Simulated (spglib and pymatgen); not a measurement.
# B13C2 structure problem

This cell was written in a non-standard basis with a shifted origin.

```xyz
15
Lattice="0.7154 -4.6284 -7.3238 -3.1498 4.5764 -1.0215 0.7784 4.5488 2.3607" Properties=species:S:1:pos:R:3 pbc="T T T"
B      0.0111     1.2140    -0.1140
B     -1.6855     2.7980    -6.0403
B     -2.4612     4.2901    -1.8997
B     -1.8611     4.3332    -3.5571
B      0.4687    -0.3321    -5.3417
B     -1.9213     1.1969    -6.7403
B     -1.1836     2.8329    -4.3213
B     -0.9259    -0.2495    -6.4175
B     -1.5068     5.2150    -0.6989
B      0.3343    -1.1681    -3.7364
B     -0.5863     2.0234    -2.2176
B     -1.5159     3.4327    -0.6092
B      0.3434     0.6142    -3.8261
C     -0.9680     1.4768    -3.4896
C     -0.2046     2.5701    -0.9457
```

**Question.** Determine the space group and list the independent atoms.

**Answer.** Trigonal, point group -3m, Pearson symbol hR15; the primitive cell holds 15 atoms. Sites, in one of the equivalent choices of origin:

Space group R-3m, hexagonal axes (No. 166); a = b = 5.649 Å, c = 12.087 Å, α = β = 90.00°, γ = 120.00°

```
atom  site  symmetry       x       y       z
----  ----  --------  ------  ------  ------
B       3b       -3m  0.0000  0.0000  0.5000
B      18h        .m  0.1717  0.3435  0.0249
B      18h        .m  0.2107  0.1053  0.1132
C       6c        3m  0.0000  0.0000  0.3812
```

Coordinates from mp-576 of the Materials Project (computed, not measured). Analysis: spglib and pymatgen, 0.01 Å.
